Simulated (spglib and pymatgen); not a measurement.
Space group R-3m, hexagonal axes (No. 166); a = b = 5.214 Å, c = 21.879 Å, α = β = 90.00°, γ = 120.00°

| atom | site | symmetry | x | y | z |
|---|---|---|---|---|---|
| Ce | 6c | 3m | 0.0000 | 0.0000 | 0.2635 |
| Ce | 6c | 3m | 0.0000 | 0.0000 | 0.4027 |
| Co | 3a | -3m | 0.0000 | 0.0000 | 0.0000 |
| Co | 6c | 3m | 0.0000 | 0.0000 | 0.1134 |
| B | 18g | .2 | 0.3310 | 0.3310 | 0.5000 |

Question: Do the factor-group analysis of the Γ-point phonons.

Answer: Point group -3m, 13 atoms in the primitive cell, 39 modes. Γ = 4A1g + 2A2g + 6Eg + A1u + 6A2u + 7Eu. Acoustic: A2u + Eu. IR active: 5A2u + 6Eu. Raman active: 4A1g + 6Eg. Silent: 2A2g + A1u. (Labels as in phonopy's character tables, standard setting.)

The structure is the DFT-relaxed one (GGA, GGA+U or r2SCAN) of Materials Project entry mp-1103972. Worked out with spglib and pymatgen to 0.01 Å.
